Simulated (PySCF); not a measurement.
Gas-phase reaction: 3 SnI2 + 2 HI → SnH2 + 2 SnI4

Method: PySCF energies (xtb for GFN2) plus ideal-gas RRHO corrections (1 bar). † marks an energy on the PBE0/def2-TZVP geometry and frequencies; other levels use their own. MP2 freezes the core. All species are closed-shell singlets. I, Sn: scalar-relativistic def2 core potential, no spin-orbit coupling. SnH2: computed as isolated molecules; such fragments, hydroxides, amides, oligomers or adducts are transient or little studied in the gas. MP2 isn't extrapolated to the basis-set limit.

| level | ΔH°(298 K), kJ |
|---|---|
| GFN2-xTB | … |
| HF/def2-TZVP† | -2 |
| MP2/def2-SVP† | -53 |
| PBE/def2-SVP | … |
| ωB97M-V/def2-TZVP† | -32 |

Task: Complete the blanks.

Result: 
- GFN2-xTB, ΔH°(298 K), kJ: 305
- PBE/def2-SVP, ΔH°(298 K), kJ: 50
